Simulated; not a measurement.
Output of an unnamed-code run (abridged):

```
scf.n_bands auto-derived: 52 (N_el = 84.0; filled up to band 42; 51 by the electrons, moments and atoms)
Pseudopotentials: kind: paw
Pseudopotential: Zr, paw, valence charge 12
Pseudopotential: Ni, paw, valence charge 18
Crystal: 6 atoms, lattice volume = 116.559 Å³
Basis set: ecut = 420 eV, 2209 PW (Γ), exchange–correlation on 72×72×72 points (8 copies of the dense FFT grid, shifted against one another)
Bands: 52, of which v1, the nominal top of the filled ones, is band 42 counted from 1 (41 counted from 0)
Symmetry: 16 space group operations
Space group: I4/mcm (ITA 140), of the structure as read, at distance tolerance 4.9e-5 Å
k-points: 18 of 125
PAW frozen core: Zr, regenerated for the run's functional, and the local potential with it
PAW frozen core: Ni, regenerated for the run's functional, and the local potential with it
Initial density: superposition of atomic densities (chi_scale 0.1, normalization cell, long waves kept (reshape's long-wave potential 0.00 eV rms))
Initial wavefunctions: pseudopotential atomic-orbital guess
Eigensolver: davidson
Functional: x = pbesol(κ = 0.804, μ = 0.12345679012345678), c = pbesol(β = 0.046)
SCF iter   1: F=—  HF=-28131.533017 eV  |F-HF|=—  |Δ(HF+E_count)|=         —  Δρ=3.58e-1  dr2=1.33e2  ethr=3.10e-3  ⟨swp⟩=5.3  Hψ=3030  notcnv=0
all-band conjugate gradients solve this SCF's bands
preconditioner: auto → Kerker (q_TF=auto, 2.583 Å⁻¹)
SCF iter   2: F=—  HF=-28127.889945 eV  |F-HF|=—  |Δ(HF+E_count)|=    3.64e0  Δρ=1.64e-1  dr2=3.06e1  ethr=3.10e-3  ⟨swp⟩=2.2  Hψ=1534  notcnv=0
SCF iter   3: F=—  HF=-28126.738940 eV  |F-HF|=—  |Δ(HF+E_count)|=    1.15e0  Δρ=4.26e-2  dr2=2.82e0  ethr=3.10e-3  ⟨swp⟩=2.1  Hψ=1374  notcnv=0
SCF iter   4: F=—  HF=-28126.593552 eV  |F-HF|=—  |Δ(HF+E_count)|=   1.45e-1  Δρ=1.23e-2  dr2=2.87e-1  ethr=3.10e-3  ⟨swp⟩=1.2  Hψ=1088  notcnv=0
SCF iter   5: F=—  HF=-28126.566250 eV  |F-HF|=—  |Δ(HF+E_count)|=   2.73e-2  Δρ=1.54e-3  dr2=3.05e-3  ethr=3.42e-4  ⟨swp⟩=1.2  Hψ=940  notcnv=0
SCF iter   6: F=—  HF=-28126.566414 eV  |F-HF|=—  |Δ(HF+E_count)|=   1.64e-4  Δρ=6.27e-4  dr2=3.53e-4  ethr=3.63e-6  ⟨swp⟩=2.6  Hψ=1757  notcnv=0
SCF iter   7: F=—  HF=-28126.566408 eV  |F-HF|=—  |Δ(HF+E_count)|=   6.00e-6  Δρ=2.96e-4  dr2=1.18e-4  ethr=4.20e-7  ⟨swp⟩=2.3  Hψ=1373  notcnv=0
SCF iter   8: F=—  HF=-28126.566407 eV  |F-HF|=—  |Δ(HF+E_count)|=   1.25e-6  Δρ=2.92e-5  dr2=1.04e-6  ethr=1.40e-7  ⟨swp⟩=1.1  Hψ=937  notcnv=0
SCF iter   9: F=—  HF=-28126.566419 eV  |F-HF|=—  |Δ(HF+E_count)|=   1.16e-5  Δρ=1.23e-5  dr2=2.01e-7  ethr=1.19e-10  ⟨swp⟩=6.5  Hψ=4062  notcnv=0
SCF iter  10: F=-28126.566419 eV  HF=-28126.566419 eV  |F-HF|=4.77e-10  |Δ(HF+E_count)|=   2.08e-8  Δρ=1.15e-6  dr2=1.44e-9  ethr=1.19e-10  ⟨swp⟩=3.9  Hψ=2784  notcnv=0
SCF 1 converged in 10 iterations: F = -28126.566419 eV  dr2 = 1.44e-9
SCF converged after 10 iterations
Free energy (F): -28126.566419 eV
Harris-Foulkes:  -28126.566419 eV  (|F-HF|=4.77e-10)
Internal energy: -28126.107837 eV  (E = F + TS)
E sigma→0 (E₀):  -28126.337128 eV
Entropy (-TS):   -0.458581 eV (-76.430 meV/atom)
Fermi energy:    14.141265 eV
--- Per-component energies (eV) ---
  E_band       = -1083.043534
  E_kinetic    = 1938.182038
  E_local      = -10412.729125  (includes V_loc(G=0)·N_el)
  E_nonlocal   = 73.698732
  E_hartree    = 4954.562279
  E_xc         = -836.103410
  E_vxc        = -1016.489248  (∫ρ·V_xc dr)
  E_paw        = -14882.575841  (= ΣΔE_a)
  E_vpaw       = -1574.834519  (= ΣTr[D̂ρ^β])
  E_aug_tail   = 0.001760  (compensation charges beyond the density's cutoff)
  E_ewald      = -8962.201733
  E_core_change = 1.057462  (= ΣΔE_core)
  E_smearing   = -0.458581  (= −TS)
  E_closure    = -0.000000  (closes the sum)
  Σ components = -28126.566419   (vs F -28126.566419, Δ=0.00e0)
--- Forces (eV/Å), atoms counted from 1 ---
  atom   1  Zr     0.00437897     0.00437897     0.00000000
  atom   2  Zr    -0.00437897    -0.00437897     0.00000000
  atom   3  Zr    -0.00437897     0.00437897     0.00000000
  atom   4  Zr     0.00437897    -0.00437897     0.00000000
  atom   5  Ni    -0.00000000    -0.00000000     0.00000000
  atom   6  Ni    -0.00000000     0.00000000     0.00000000
  max |Σ_I F_I| component: 1.56e-17 eV/Å
--- Stress (GPa, compression-positive) ---
       -9.680332       0.000000       0.000000
        0.000000      -9.680332       0.000000
       -0.000000       0.000000      -9.644152
  P = ⅓ Tr σ = -9.6683 GPa (-96.683 kbar)
  The stress holds the Pulay correction. Without it, at fixed plane waves, as pw.x and ABINIT print it: P = -9.6827 GPa
--- Band table (eV; the first three rows and the last of 18) ---
  k-point 0: bands = ["-88.8310", "-88.8268", "-49.4115", "-49.3594", "-49.3543", "-49.3543", "-49.3495", "-49.3495", "-34.3947", "-34.3227", "-34.2546", "-34.2546", "-12.6716", "-12.5871", "-12.5854", "-12.5854", "-12.4948", "-12.4948", "-12.3670", [...]
  k-point 1: bands = ["-88.8310", "-88.8268", "-49.4115", "-49.3594", "-49.3543", "-49.3543", "-49.3495", "-49.3495", "-34.3854", "-34.3230", "-34.2636", "-34.2545", "-12.6425", "-12.6240", "-12.6192", "-12.5870", "-12.4872", "-12.4331", "-12.3499", [...]
  k-point 2: bands = ["-88.8310", "-88.8268", "-49.4115", "-49.3594", "-49.3543", "-49.3543", "-49.3495", "-49.3495", "-34.3671", "-34.3217", "-34.2831", "-34.2544", "-12.6620", "-12.6477", "-12.5895", "-12.5465", "-12.4517", "-12.4223", "-12.3855", [...]
  k-point 17: bands = ["-88.8310", "-88.8268", "-49.4115", "-49.3594", "-49.3543", "-49.3543", "-49.3495", "-49.3495", "-34.3340", "-34.3211", "-34.2856", "-34.2853", "-12.7821", "-12.6700", "-12.5647", "-12.4758", "-12.4678", "-12.3740", [...]
```

The structure:

```
CELL_PARAMETERS angstrom
     -3.30150     3.30150     2.67339
      3.30150    -3.30150     2.67339
      3.30150     3.30150    -2.67339
ATOMIC_POSITIONS crystal
  Zr 0.66441 0.16441 0.82882
  Zr 0.33559 0.83559 0.17118
  Zr 0.16441 0.33559 0.50000
  Zr 0.83559 0.66441 0.50000
  Ni 0.25000 0.25000 0.00000
  Ni 0.75000 0.75000 0.00000
```

Q: What input produced this log?

A: Other spellings and defaults could give the same log, and not every line can be read from it. The input that was run (DFT, PBEsol, plane waves, PAW files made with PBE):

Input for a build of the unnamed code from before 0.2:
```yaml
# Zr2Ni
crystal:
  lattice:
    - [-3.301504, 3.301504, 2.673387]
    - [3.301504, -3.301504, 2.673387]
    - [3.301504, 3.301504, -2.673387]
  atoms:
    - { symbol: Zr, position: [0.664410, 0.164410, 0.828820] }
    - { symbol: Zr, position: [0.335590, 0.835590, 0.171180] }
    - { symbol: Zr, position: [0.164410, 0.335590, 0.500000] }
    - { symbol: Zr, position: [0.835590, 0.664410, 0.500000] }
    - { symbol: Ni, position: [0.250000, 0.250000, 0.000000] }
    - { symbol: Ni, position: [0.750000, 0.750000, 0.000000] }
basis:
  ecutwfc: 420.0 eV
kpoints:
  mp_grid: { grid: [5, 5, 5] }
hamiltonian:
  xc: pbesol
  pseudopotentials: { paw: { folder: ./paw }, kind: paw }
scf:
  occupations: { method: fermi_dirac, width: 0.136 eV }
output:
  forces: true
  eigenvalues: true
  stress: true
```

The starting cell comes from a database of computed structures (which also holds hypothetical and non-ambient phases and stackings), without a prior relaxation at this level. Its lattice was rescaled by a random factor within 2.5 % of one. Spin polarisation is off. With a pressure of about -10 GPa the cell is away from its equilibrium volume at this level. The unnamed code's pressure includes its estimate of the finite-basis (Pulay) stress.

The unnamed code is a first-principles code.
